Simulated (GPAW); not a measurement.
# Al2Te2 monolayer in an electric field, part 2 of 2

Wanted: the out-of-plane polarisability of Al2Te2 monolayer.

GPAW 26.7.0; GPAW, PAW setups; layer in a repeated cell with vacuum, relaxation of atoms and in-plane cell (the session's first sound run).

So far. Step 5 (Field on): The dipole is now -0.0598 e Å, against -1.9e-4 in the run without a field. Step 8 (In a field): The dipole is now 0.0598 e Å, against -1.9e-4 in the run without a field.

### 9. In a field (continued)

Level of this step: GPAW, PAW setups; slab in vacuum (GPAW).

Table of electrostatic potential energy of an electron (without an applied field's), less the Fermi level, planar mean by z:

| z (Å) | electrostatic potential energy of an electron (without an applied field's), less the Fermi level, planar mean (eV) |
| --- | --- |
| 0.0 | 4.43 |
| 0.5 | 5.16 |
| 1.0 | 5.16 |
| 1.5 | 5.16 |
| 2.0 | 5.16 |
| 2.5 | 5.16 |
| 3.0 | 5.16 |
| 3.5 | 5.16 |
| 4.0 | 5.16 |
| 4.5 | 5.16 |
| 5.0 | 5.16 |
| 5.5 | 5.16 |
| 6.0 | 5.15 |
| 6.5 | 5.11 |
| 7.0 | 4.95 |
| 7.5 | 4.34 |
| 8.0 | 1.99 |
| 8.5 | -5.60 |
| 9.0 | -14.9 |
| 9.5 | -8.82 |
| 10.0 | -6.73 |
| 10.5 | -5.55 |
| 11.0 | -0.0565 |
| 11.5 | 2.24 |
| 12.0 | 0.826 |
| 12.5 | -4.28 |
| 13.0 | -7.60 |
| 13.5 | -7.89 |
| 14.0 | -15.2 |
| 14.5 | -9.96 |
| 15.0 | -0.589 |
| 15.5 | 2.59 |
| 16.0 | 3.42 |
| 16.5 | 3.63 |
| 17.0 | 3.67 |
| 17.5 | 3.68 |
| 18.0 | 3.69 |
| 18.5 | 3.69 |
| 19.0 | 3.69 |
| 19.5 | 3.69 |
| 20.0 | 3.69 |
| 20.5 | 3.69 |
| 21.0 | 3.69 |
| 21.5 | 3.69 |
| 22.0 | 3.69 |
| 22.5 | 3.69 |
| 23.0 | 4.13 |

The dipole is now 0.120 e Å, against -1.9e-4 in the run without a field.

### 10. Field on

Contents of run.py:

```python
import json
import numpy as np
from ase import Atoms
from gpaw import GPAW, PW
from gpaw.external import ConstantElectricField

slab = Atoms(
    ['Te', 'Al', 'Al', 'Te'],
    positions=[
        [0.00000, 2.37437, 9.00000],
        [-0.00000, -0.00000, 10.28160],
        [0.00000, -0.00000, 12.85654],
        [-0.00000, 2.37437, 14.13814]],
    cell=[[4.11253, 0.0, 0.0], [-2.05626, 3.56155, 0.0], [0.0, 0.0, 23.1381]],
    pbc=[True, True, False])

slab.calc = GPAW(mode=PW(400), xc='PBE', kpts={'size': (9, 9, 1), 'gamma': True},
                 occupations={'name': 'fermi-dirac', 'width': 0.05}, nbands='200%',
                 convergence={'density': 1e-05}, maxiter=200,
                 poissonsolver={'dipolelayer': 'xy'},
                 external=ConstantElectricField(0.3, [0, 0, 1]),
                 symmetry={'tolerance': 1e-3}, txt='slab.txt')
result = {}
energy = slab.get_potential_energy()
fermi = slab.calc.get_fermi_level()
v = slab.calc.get_electrostatic_potential().mean((0, 1)) - fermi
n = slab.calc.get_pseudo_density().mean((0, 1))
L = slab.cell[2, 2]
z = np.arange(len(v)) * L / len(v)
low, high = slab.positions[:, 2].min(), slab.positions[:, 2].max()
below, above = np.interp([low - 6.8, high + 6.8], z, v)
slopes = [np.interp(x, z, np.gradient(v, z)) for x in (low - 6.8, high + 6.8)]
eps = np.array([[slab.calc.get_eigenvalues(k, s) for k in range(len(slab.calc.get_ibz_k_points()))]
                for s in range(slab.calc.get_number_of_spins())]) - fermi
top, bottom = eps[eps < 0].max(), eps[eps > 0].min()
dipole = slab.get_dipole_moment()[2]
print(f'energy {energy:.4f} eV, Fermi level {fermi:.4f} eV, dipole {dipole:.5f} e A')
print(f'potential 6.8 A off the faces, from the Fermi level: lower {below:.4f} eV, upper {above:.4f} eV')
print(f'slope of the potential there: lower {slopes[0]:.5f}, upper {slopes[1]:.5f} eV/A')
print(f'nearest levels on the mesh: {top:.4f} and {bottom:.4f} eV')
print('magnetic moment', round(slab.get_magnetic_moment(), 3))
result.update(energy=energy, fermi=fermi, dipole=dipole, below=below, above=above, slopes=slopes, edges=[top, bottom],
              z=z.tolist(), v=v.tolist(), n=n.tolist(), positions=slab.positions.tolist(),
              forces=slab.get_forces(apply_constraint=False).tolist(), moments=slab.get_magnetic_moments().tolist())
json.dump(result, open('result.json', 'w'))
```

Launch:

```
$ OMP_NUM_THREADS=1 OPENBLAS_NUM_THREADS=1 python run.py
```

What it wrote:

```text
energy -15.3977 eV, Fermi level -1.1624 eV, dipole 0.17939 e A
potential 6.8 A off the faces, from the Fermi level: lower 5.5403 eV, upper 3.3241 eV
slope of the potential there: lower 0.00005, upper -0.00006 eV/A
nearest levels on the mesh: -0.9456 and 0.9184 eV
magnetic moment 0.0
```

The job ended after 35 s (1 thread of Intel Xeon 6975P-C (Granite Rapids), shared host; peak memory 0.33 GiB).

The dipole is now 0.179 e Å, against -1.9e-4 in the run without a field.

### 11. The series

The members are put on one axis.

This step: induced dipole against applied field (GPAW 26.7.0).

Dipole along the normal against field:

| field (V/Å) | dipole along the normal (e·Å) |
| --- | --- |
| -0.200 | -0.120 |
| -0.100 | -0.0598 |
| -0.050 | -0.0299 |
| 0.000 | -1.9e-4 |
| 0.050 | 0.0299 |
| 0.100 | 0.0598 |
| 0.200 | 0.120 |
| 0.300 | 0.179 |

### 12. A changed run

One more run, with changed settings.

This step: GPAW, PAW setups; slab in vacuum (GPAW 26.7.0).

run.py: that of step 10 with these lines changed.

```diff
@@ -4,3 +4,2 @@
 from gpaw import GPAW, PW
-from gpaw.external import ConstantElectricField
 
@@ -18,5 +17,4 @@
                  occupations={'name': 'fermi-dirac', 'width': 0.05}, nbands='200%',
-                 convergence={'density': 1e-05}, maxiter=200,
+                 convergence={'density': 1e-05}, maxiter=3,
                  poissonsolver={'dipolelayer': 'xy'},
-                 external=ConstantElectricField(0.3, [0, 0, 1]),
                  symmetry={'tolerance': 1e-3}, txt='slab.txt')
```

What it wrote:

```text
gpaw.KohnShamConvergenceError
```

The job ended after 4.6 s (1 thread; peak memory 0.22 GiB).

No converged result was reached; the numbers in the log don't describe the system.

The fault put into the input: too few SCF iterations (maxiter = 3).

### 13. What came out

| Property | Result |
| --- | --- |
| work function, upper and lower face (Fermi level placed in the gap by the smearing) | 4.418 and 4.424 eV |
| ionisation energy from the upper face (highest filled level on the mesh) | 5.37 eV |
| electron affinity from the upper face (lowest empty Kohn-Sham level on the mesh) | 3.50 eV |
| dipole along the normal | -1.9e-4 e Å, near the numerical noise |
| induced dipole per field | 0.598 e Å per V/Å |
| out-of-plane polarisability per area, α/(ε0 A) | 7.39 Å |

In words: The field induces 0.598 e Å per V/Å, a polarisable thickness α/(ε0 A) of 7.39 Å beside 5.14 Å between the outermost nuclei. A perfect conductor would give the distance between its two image planes; a dielectric of thickness t gives t(1 - 1/ε). The levels nearest the Fermi level on the mesh lie 1.87 eV apart, so the slab is gapped there: the smearing puts the Fermi level inside the gap, and from either face the ionisation energy is the work function plus 0.95 eV. Both are Kohn-Sham levels on the mesh, and semilocal gaps are too small, so the affinity tends to come out too large and the ionisation energy too small. The induced dipole is linear in the field over this range. With elements this heavy, spin-orbit coupling can move band edges by tenths of an eV. The layer's cell and atoms come from the relaxation; spin-orbit coupling and temperature are left out.

[Logs are printed without paths, hosts, clocks, repeated set-up lines and the standing remarks that a program may print on its own settings, such as how far it seeks lower states.]

[Hosts, paths, dates, database ids (printed as entryN), source tags and the programs' standing remarks are cut or masked in the printed files.]
